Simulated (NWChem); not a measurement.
A series in which one site is exchanged, each optimised at PBE0/def2-SVP with NWChem, gas phase unless a solvent is named. This build's default masses of Se (78.918 u) and Br (79.917 u) are each other's, which moves their modes by up to 0.6 %. Some are not confirmed as minima by frequencies. def2 effective core potentials on I; no spin-orbit coupling.

A: [O+]#[C-]->[Cu][I] (CCuIO; site = I)
B: [O+]#[C-]->[Cu][Br] (CBrCuO; site = Br)
C: [O+]#[C-]->[Cu][Cl] (CClCuO; site = Cl)
D: [C-](->[Cu][F])#[O+] (CCuFO; site = F)

Values for A:

- dipole (D), PBE0/def2-SVP: 4.92
- orbital gap (eV), PBE0/def2-SVP: 4.21
- vertical ionisation energy, ΔSCF, PBE0/def2-SVP (eV): 8.97

How do these values change for the other members?


| change from A | B | C | D |
|---|---|---|---|
| dipole (D), PBE0/def2-SVP | -0.01 | -0.08 | -0.45 |
| orbital gap (eV), PBE0/def2-SVP | +0.44 | +0.75 | +1.52 |
| vertical ionisation energy, ΔSCF, PBE0/def2-SVP (eV) | +0.61 | +0.99 | +1.45 |
